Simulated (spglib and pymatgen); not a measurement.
## Tb$_{3}$B$_{7}$Mo: one structure

```
Tb3B7Mo
1.0
    1.74307    -8.02765     0.00000
    1.74307     8.02765     0.00000
    0.00000     0.00000     9.49539
Tb B Mo
6 14 2
Direct
  0.25686   0.74314   0.25000
  0.74314   0.25686   0.75000
  0.60634   0.39366   0.06056
  0.39366   0.60634   0.93944
  0.39366   0.60634   0.56056
  0.60634   0.39366   0.43944
  0.97985   0.02015   0.09271
  0.02015   0.97985   0.90729
  0.02015   0.97985   0.59271
  0.97985   0.02015   0.40729
  0.77278   0.22722   0.03305
  0.22722   0.77278   0.96695
  0.22722   0.77278   0.53305
  0.77278   0.22722   0.46695
  0.86554   0.13446   0.14749
  0.13446   0.86554   0.85251
  0.13446   0.86554   0.64749
  0.86554   0.13446   0.35251
  0.04242   0.95758   0.25000
  0.95758   0.04242   0.75000
  0.44606   0.55394   0.25000
  0.55394   0.44606   0.75000
```

**Question.** Give the reciprocal lattice vectors (with 2π) and the volume of the Brillouin zone.

**Answer.** rows in 1/Å:
```
 1.8023  -0.3913   0.0000
 1.8023   0.3913   0.0000
 0.0000   0.0000   0.6617
```

Zone volume 0.9335 Å⁻³.

**Question.** Reduce the Γ-centred 10×10×4 Monkhorst–Pack mesh by symmetry and time reversal: how many points are left?

**Answer.** 93 of 400.

Structure: Materials Project mp-1208474, relaxed with DFT. (spglib and pymatgen; tolerance 0.01 Å.)
